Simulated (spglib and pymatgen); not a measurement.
Space group P6₃/mmc (No. 194); a = b = 5.353 Å, c = 8.866 Å, α = β = 90.00°, γ = 120.00°

| atom | site | symmetry | x | y | z |
|---|---|---|---|---|---|
| Tb | 4f | 3m. | 0.3333 | 0.6667 | 0.0629 |
| Tc | 2a | -3m. | 0.0000 | 0.0000 | 0.0000 |
| Tc | 6h | mm2 | 0.3426 | 0.1713 | 0.2500 |

List all atoms of the conventional cell.

12 atoms, in fractional coordinates:

| atom | x | y | z |
|---|---|---|---|
| Tb | 0.3333 | 0.6667 | 0.0629 |
| Tb | 0.3333 | 0.6667 | 0.4371 |
| Tb | 0.6667 | 0.3333 | 0.5629 |
| Tb | 0.6667 | 0.3333 | 0.9371 |
| Tc | 0.0000 | 0.0000 | 0.0000 |
| Tc | 0.0000 | 0.0000 | 0.5000 |
| Tc | 0.1713 | 0.3426 | 0.7500 |
| Tc | 0.1713 | 0.8287 | 0.7500 |
| Tc | 0.3426 | 0.1713 | 0.2500 |
| Tc | 0.6574 | 0.8287 | 0.7500 |
| Tc | 0.8287 | 0.1713 | 0.2500 |
| Tc | 0.8287 | 0.6574 | 0.2500 |

The structure is the DFT-relaxed one (GGA, GGA+U or r2SCAN) of Materials Project entry mp-1102233. By spglib and pymatgen, symprec 0.01 Å.
